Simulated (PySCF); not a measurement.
pentachlorodisilane (Cl5HSi2), SMILES [Si](Cl)([SiH](Cl)Cl)(Cl)Cl.

Coordinates come from a ωB97X-D3(BJ)/def2-SVP optimisation. The values are those of a single conformer.

Level of theory: TDDFT-PBE0/def2-SVPD (PySCF).

Vertical excitations.  State labels are in the subgroup Cs.

Computed excitation energies, oscillator strengths and character:
```tsv
state	symmetry	energy (eV)	λ (nm)	f	main pairs
S1	A'	6.18	201	0.023	HOMO→LUMO 97 %
S2	A"	6.28	197	0.034	HOMO→LUMO+1 96 %
S3	A'	6.83	182	0.131	HOMO→LUMO+2 95 %
S4	A"	7.10	175	0.025	HOMO−1→LUMO 89 %
S5	A"	7.16	173	0.001	HOMO−2→LUMO 87 %
S6	A'	7.18	173	0.021	HOMO−1→LUMO+1 91 %
S7	A'	7.26	171	0.030	HOMO−2→LUMO+1 87 %
S8	A"	7.33	169	0.000	HOMO−4→LUMO 75 %
S9	A'	7.39	168	0.017	HOMO−3→LUMO 63 %, HOMO−5→LUMO 23 %
S10	A"	7.40	168	0.000	HOMO−1→LUMO+2 85 %
T1	A'	5.47	227	0	HOMO→LUMO 96 %
T2	A"	5.53	224	0	HOMO→LUMO+1 96 %
T3	A'	6.25	198	0	HOMO→LUMO+2 90 %
T4	A"	6.79	183	0	HOMO−2→LUMO 44 %, HOMO−1→LUMO 34 %
```
Triplets are in the Tamm–Dancoff approximation, which puts them higher than full response would, so one can lie above its singlet here.
